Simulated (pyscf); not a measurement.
# Hydrogen abstraction: HO–SiH₂–O–SiH₃ (SMILES O[SiH2]O[SiH3]) + H• (SMILES [H]) → •O–SiH₂–O–SiH₃ (SMILES [O][SiH2]O[SiH3]) + H₂ (SMILES [H][H])

Gas phase, doublet surface, charge 0. Bonds broken: O4–H10. Bonds formed: H10–H11. Optimised with ωB97X-D3(BJ)/def2-SVP in PySCF.

Transition state (Å):

```xyz
11

Si    -0.3805    -0.3605    -1.2041
O     -0.6103     0.4249     0.2487
Si    -1.8975     0.8948     1.1684
O     -3.2129    -0.1405     0.9517
H      1.0466    -0.2052    -1.5892
H     -0.7052    -1.8074    -1.0593
H     -1.2531     0.2360    -2.2559
H     -1.4485     0.9412     2.5797
H     -2.4556     2.1927     0.7043
H     -2.8877    -1.3758     1.4744
H     -2.4278    -1.9693     1.8456
```

One imaginary mode, 973i cm⁻¹; descent along it reached the two sides named.

```
bond     change  reactant side (Å)  saddle  product side
-------  ------  -----------------  ------  ------------
O4–H10   breaks              0.964   1.380         2.525
H10–H11   forms                2.8   0.838         0.761
```

Electronic energies relative to the separated reactants (kJ/mol):

| level | barrier | reaction energy | reverse barrier |
|---|---|---|---|
| ωB97X-D3(BJ)/def2-TZVP | 78.2 | +60.7 | 17.5 |
| PBE/def2-TZVP | 55.3 | +58.6 | -3.3 |
| r²SCAN/def2-TZVP | 54.0 | +48.8 | 5.2 |
| B3LYP-D3(BJ)/def2-TZVP | 53.5 | +44.2 | 9.4 |
| PBE0-D3(BJ)/def2-TZVP | 72.8 | +65.4 | 7.4 |
| M06-2X/def2-TZVP | 91.6 | +67.5 | 24.2 |
| ωB97M-D3(BJ)/def2-TZVP | 81.1 | +62.0 | 19.1 |
| HF/def2-TZVP | 108.5 | +25.6 | 83.0 |

With ωB97M-D3(BJ)/def2-TZVP energies and thermal terms (ideal gas, 1 atm, RRHO with modes under 100 cm⁻¹ raised to 100, one conformer, R ln 2 for chiral ones without a mode under 150 cm⁻¹), in kJ/mol:

```json
[
 {"T (K)": "298", "ΔH‡": "71.9", "ΔG‡": "100.1", "ΔH": "+56.8", "ΔG": "+51.5"},
 {"T (K)": "600", "ΔH‡": "70.4", "ΔG‡": "129.2", "ΔH": "+56.5", "ΔG": "+46.1"},
 {"T (K)": "900", "ΔH‡": "69.4", "ΔG‡": "158.9", "ΔH": "+55.0", "ΔG": "+41.2"},
 {"T (K)": "1200", "ΔH‡": "68.8", "ΔG‡": "188.8", "ΔH": "+52.9", "ΔG": "+36.9"}
]
```

At PBE this geometry lies under the product side: in single points on another level's saddle the reverse barrier vanishes, and the forward threshold there is about the reaction energy. •O–SiH₂–O–SiH₃ lies 103.6 kJ/mol over its isomer HO–SiH₂–O–SiH₂• (electronic energy, ωB97M-D3(BJ)/def2-TZVP). This is the saddle that the search found; another between the same sides may lie lower. The angle at the transferred H is 159°.
